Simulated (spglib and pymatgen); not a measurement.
Given:

```xyz
34
Lattice="4.4239 2.5541 7.5767 -4.4239 2.5541 7.5767 0.0000 -5.1083 7.5767" Properties=species:S:1:pos:R:3 pbc="T T T"
Zr     0.0000     0.0000     8.0851
Zr     0.0000     0.0000    19.4502
Zn     0.0000     0.0000    14.7028
Zn     0.0000     0.0000     3.3377
S      3.1849    -0.3054     9.4469
S     -1.8569    -2.6054     9.4469
S     -1.3279     2.9109     9.4469
S      1.8569     2.5028    13.2352
S     -3.0960     0.3567    13.2352
S      1.2390    -2.8596    13.2352
O     -0.6643     1.6154    15.8425
O      1.7312    -0.2324    15.8425
O     -1.0668    -1.3830    15.8425
O      2.6927     2.3218    12.0542
O     -3.3571     1.1711    12.0542
O      0.6643    -3.4929    12.0542
O      0.6524    -1.6063     6.8765
O     -1.7173     0.2381     6.8765
O      1.0649     1.3682     6.8765
O     -2.7066    -2.3160    10.6648
O      3.3590    -1.1860    10.6648
O     -0.6524     3.5020    10.6648
O     -1.6680     0.1769    13.4590
O      0.9872     1.3561    13.4590
O      0.6808    -1.5330    13.4590
O     -0.9872    -3.7522     9.6706
O      3.7431     1.0211     9.6706
O     -2.7559     2.7311     9.6706
O      1.6844    -0.1975     9.2873
O     -1.0133    -1.3600     9.2873
O     -0.6711     1.5575     9.2873
O      1.0133     3.7483    13.0757
O     -3.7527    -0.9966    13.0757
O      2.7395    -2.7517    13.0757
```

Task: Reduce this cell to its standard setting and name the space group.

Result: Trigonal, point group 3m, Pearson symbol hR34; the primitive cell holds 34 atoms. Sites, in one of the equivalent choices of origin:

Space group R3c, hexagonal axes (No. 161); a = b = 8.848 Å, c = 22.730 Å, α = β = 90.00°, γ = 120.00°

| atom | site | symmetry | x | y | z |
|---|---|---|---|---|---|
| Zr | 6a | 3. | 0.0000 | 0.0000 | 0.1443 |
| Zn | 6a | 3. | 0.0000 | 0.0000 | 0.3532 |
| S | 18b | 1 | 0.2935 | 0.0067 | 0.2511 |
| O | 18b | 1 | 0.2108 | 0.0303 | 0.3030 |
| O | 18b | 1 | 0.0311 | 0.2096 | 0.1975 |
| O | 18b | 1 | 0.1770 | 0.2001 | 0.4079 |
| O | 18b | 1 | 0.2033 | 0.1775 | 0.0914 |

Coordinates from mp-2713859 of the Materials Project (computed, not measured). By spglib and pymatgen, symprec 0.01 Å.
